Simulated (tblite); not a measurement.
Br3Si (SMILES Br[Si](Br)Br), doublet, geometry from GFN2-xTB; GFN1-xTB (tblite).

Here is a job for tblite.
```
$ tblite run mol.xyz --method gfn1 --charge 0 --spin 1 --guess eeq --json tblite.json --no-restart

# file mol.xyz
4

Br     1.96687581    -0.71240256    -0.08688286
Si    -0.00858318    -0.01614062     0.70816416
Br    -1.60018890    -1.34245608    -0.14447715
Br    -0.36325364     2.06131489    -0.05190566
```

It wrote (shortened):

```
xTB calculator
 | screened Coulomb repulsion
 | Coulomb electrostatics
 |  * isotropic Klopman-Ohno-Mataga-Nishimoto electrostatics
 |  * onsite third-order electrostatics
 | DFT-D3(BJ) dispersion correction

halogen bonding energy    0.0000000000000E+00 Eh
repulsion energy          4.6305020979793E-02 Eh
dispersion energy        -2.4837708474537E-03 Eh
number of electrons       2.5000000000000E+01 e
integral cutoff           2.8146159136829E+01 bohr

------------------------------------------------------------
  cycle        total energy    energy error   density error
------------------------------------------------------------
      1     -13.55076493852  -1.3594586E+01   3.6641478E-01
      2     -13.55594767561  -5.1827371E-03   2.3301902E-01
      3     -13.56403681280  -8.0891372E-03   1.5036460E-01
      4     -13.59214633566  -2.8109523E-02   1.4210769E-02
      5     -13.59202927547   1.1706020E-04   9.6827187E-03
      6     -13.59221036329  -1.8108783E-04   1.4542368E-03
      7     -13.59221419276  -3.8294709E-06   3.6353921E-04
      8     -13.59221441862  -2.2585936E-07   1.2005532E-05
------------------------------------------------------------

electronic energy        -1.3636035668754E+01 Eh
total energy             -1.3592214418622E+01 Eh

Post processing:
 | Mayer-Wiberg bond orders

[Info] JSON dump of results written to 'tblite.json'
```
